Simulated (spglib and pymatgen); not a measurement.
An unreduced description of a crystal follows.

```xyz
30
Lattice="-3.0537 -5.2891 0.0000 -6.1074 0.0000 0.0000 -3.0537 5.2891 -11.4080" Properties=species:S:1:pos:R:3 pbc="T T T"
Ho    -9.1641    -2.3184    -3.3284
Ho    -6.1104     2.9707    -9.0324
Ho    -6.1105    -0.5554    -3.3284
Ho    -6.1105    -0.5554    -9.0324
Ho    -9.1642     1.2077    -8.5187
Ho    -3.0568     1.2077    -2.8147
Mn    -7.1291    -2.3172    -5.9608
Mn    -7.1270     1.2077    -5.9608
Mn    -4.0754    -0.5566    -5.9608
Mn    -2.0382    -0.5566    -0.2568
Mn    -8.1477    -4.0815    -0.2568
Mn    -5.0919    -2.3172    -0.2568
O     -3.9914    -0.4111    -4.0926
O     -9.1641    -2.3184    -5.7403
O     -6.1105    -4.0815    -0.5204
O     -8.2296     2.8264    -9.7966
O     -3.0568     1.2077    -6.2244
O    -10.2636    -0.6966    -7.8264
O     -8.3094    -4.0815    -2.1225
O     -6.9653     1.2077    -7.8264
O     -1.9574    -0.6966    -2.1225
O     -8.2296    -0.4111    -9.7966
O     -7.0451    -2.4627    -4.0926
O     -6.1105    -0.5554    -5.7403
O     -6.1105    -0.5554    -0.0363
O     -5.0110    -2.1772    -2.1225
O     -4.9260     1.2077    -9.7966
O     -3.0568    -2.3184    -0.0363
O     -7.2950     1.2077    -4.0926
O     -4.1563     3.1120    -7.8264
```

Problem. Determine the space group and list the independent atoms.

Solution. Hexagonal, point group 6mm, Pearson symbol hP30; the primitive cell holds 30 atoms. Sites, in one of the equivalent choices of origin:

Space group P6₃cm (No. 185); a = b = 6.1073 Å, c = 11.4080 Å, α = β = 90.00°, γ = 120.00°

```json
[
 {"atom": "Ho", "site": "4b", "symmetry": "3..", "x": "0.3333", "y": "0.6667", "z": "0.2300"},
 {"atom": "Ho", "site": "2a", "symmetry": "3.m", "x": "0.0000", "y": "0.0000", "z": "0.2751"},
 {"atom": "Mn", "site": "6c", "symmetry": "..m", "x": "0.3336", "y": "0.3336", "z": "0.4993"},
 {"atom": "O", "site": "4b", "symmetry": "3..", "x": "0.3333", "y": "0.6667", "z": "0.0186"},
 {"atom": "O", "site": "2a", "symmetry": "3.m", "x": "0.0000", "y": "0.0000", "z": "0.4762"},
 {"atom": "O", "site": "6c", "symmetry": "..m", "x": "0.3600", "y": "0.3600", "z": "0.3358"},
 {"atom": "O", "site": "6c", "symmetry": "..m", "x": "0.3061", "y": "0.3061", "z": "0.6631"}
]
```

Structure: Materials Project mp-19056, relaxed with DFT. Worked out with spglib and pymatgen to 0.01 Å.
